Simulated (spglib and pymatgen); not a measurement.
Space group C2/c (No. 15); a = 15.526 Å, b = 6.241 Å, c = 7.242 Å, α = 90.00°, β = 97.21°, γ = 90.00°

| atom | site | symmetry | x | y | z |
|---|---|---|---|---|---|
| Tm | 8f | 1 | 0.0933 | 0.1158 | 0.4160 |
| Tm | 8f | 1 | 0.2825 | 0.0769 | 0.1845 |
| Tm | 4e | 2 | 0.0000 | 0.5818 | 0.2500 |
| Ru | 8f | 1 | 0.1098 | 0.2874 | 0.0763 |

Q: Generate every atomic position in the conventional cell.

A: 28 atoms, in fractional coordinates:

```json
[
 {"atom": "Tm", "x": "0.0933", "y": "0.1158", "z": "0.4160"},
 {"atom": "Tm", "x": "0.0933", "y": "0.8842", "z": "0.9160"},
 {"atom": "Tm", "x": "0.4067", "y": "0.3842", "z": "0.5840"},
 {"atom": "Tm", "x": "0.4067", "y": "0.6158", "z": "0.0840"},
 {"atom": "Tm", "x": "0.5933", "y": "0.3842", "z": "0.9160"},
 {"atom": "Tm", "x": "0.5933", "y": "0.6158", "z": "0.4160"},
 {"atom": "Tm", "x": "0.9067", "y": "0.1158", "z": "0.0840"},
 {"atom": "Tm", "x": "0.9067", "y": "0.8842", "z": "0.5840"},
 {"atom": "Tm", "x": "0.2175", "y": "0.4231", "z": "0.8155"},
 {"atom": "Tm", "x": "0.2175", "y": "0.5769", "z": "0.3155"},
 {"atom": "Tm", "x": "0.2825", "y": "0.0769", "z": "0.1845"},
 {"atom": "Tm", "x": "0.2825", "y": "0.9231", "z": "0.6845"},
 {"atom": "Tm", "x": "0.7175", "y": "0.0769", "z": "0.3155"},
 {"atom": "Tm", "x": "0.7175", "y": "0.9231", "z": "0.8155"},
 {"atom": "Tm", "x": "0.7825", "y": "0.4231", "z": "0.6845"},
 {"atom": "Tm", "x": "0.7825", "y": "0.5769", "z": "0.1845"},
 {"atom": "Tm", "x": "0.0000", "y": "0.4182", "z": "0.7500"},
 {"atom": "Tm", "x": "0.0000", "y": "0.5818", "z": "0.2500"},
 {"atom": "Tm", "x": "0.5000", "y": "0.0818", "z": "0.2500"},
 {"atom": "Tm", "x": "0.5000", "y": "0.9182", "z": "0.7500"},
 {"atom": "Ru", "x": "0.1098", "y": "0.2874", "z": "0.0763"},
 {"atom": "Ru", "x": "0.1098", "y": "0.7126", "z": "0.5763"},
 {"atom": "Ru", "x": "0.3902", "y": "0.2126", "z": "0.9237"},
 {"atom": "Ru", "x": "0.3902", "y": "0.7874", "z": "0.4237"},
 {"atom": "Ru", "x": "0.6098", "y": "0.2126", "z": "0.5763"},
 {"atom": "Ru", "x": "0.6098", "y": "0.7874", "z": "0.0763"},
 {"atom": "Ru", "x": "0.8902", "y": "0.2874", "z": "0.4237"},
 {"atom": "Ru", "x": "0.8902", "y": "0.7126", "z": "0.9237"}
]
```

The structure is the DFT-relaxed one (GGA, GGA+U or r2SCAN) of Materials Project entry mp-1104150. (spglib and pymatgen; tolerance 0.01 Å.)
